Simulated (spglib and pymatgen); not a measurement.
Simulated powder pattern, Fe Kα, λ = 1.93735 Å (kinematic, ideal powder, no thermal factors, no anomalous dispersion; the 14 strongest lines at most, above 1 %, up to 2θ = 90°):

```
2θ (°)  I/Imax (%)
------  ----------
2.96           100
5.93            27
8.90           4.3
14.86           16
17.86          3.5
39.80          3.4
40.87          1.5
42.71          2.0
46.95          9.1
50.62          1.1
57.17          5.4
59.60          1.9
72.25          2.5
74.25          1.7
```

To which candidate does the pattern belong?
A) W2SeS3, P3m1 (No. 156), a = b = 3.2152 Å, c = 35.1225 Å, α = β = 90.00°, γ = 120.00°
B) W2Se3S, P3m1 (No. 156), a = b = 3.2861 Å, c = 37.4474 Å, α = β = 90.00°, γ = 120.00°
C) TaWSe4, P-6m2 (No. 187), a = b = 3.4025 Å, c = 13.5755 Å, α = β = 90.00°, γ = 120.00°
D) W3(Se2S)2, P3m1 (No. 156), a = b = 3.2752 Å, c = 30.2680 Å, α = β = 90.00°, γ = 120.00°

B, W2Se3S, P3m1 (No. 156), a = b = 3.2861 Å, c = 37.4474 Å, α = β = 90.00°, γ = 120.00°

Other candidates: TaWSe4, DFT-relaxed, Materials Project mp-1217821; W2SeS3, DFT-relaxed, Materials Project mp-1028487; W3(Se2S)2, DFT-relaxed, Materials Project mp-1025599.

Structure: Materials Project mp-1028686, relaxed with DFT. By spglib and pymatgen, symprec 0.01 Å.
